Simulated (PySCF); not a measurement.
Gas-phase reaction: 2 GaCl2NH2 + GaH2Cl ⇌ GaCl3 + 2 HCl + 2 GaNH2

Computed with PySCF and rigid-rotor harmonic-oscillator thermochemistry at 1 bar. † marks an energy on the PBE0/def2-TZVP geometry and frequencies. MP2 freezes the core. All species are closed-shell singlets. B3LYP is the form with VWN-RPA correlation. Ga: all electrons, no relativistic terms. GaCl2NH2, GaH2Cl, GaNH2: computed as isolated molecules; such fragments, hydroxides, amides, oligomers or adducts are transient or little studied in the gas. MP2 isn't extrapolated to the basis-set limit.

BLYP/def2-TZVP† gives ΔH°(298 K) = 231 kJ.

Q: What do MP2/def2-TZVPP†, B3LYP/def2-TZVP†, ωB97M-V/def2-TZVP† give?

A: MP2/def2-TZVPP†: 356 kJ; B3LYP/def2-TZVP†: 270 kJ; ωB97M-V/def2-TZVP†: 314 kJ. For scale, ΔH°(298 K) is 231 kJ at this level, 314 kJ at ωB97M-V/def2-TZVP†, and runs from 231 to 366 kJ over the 20 levels computed.
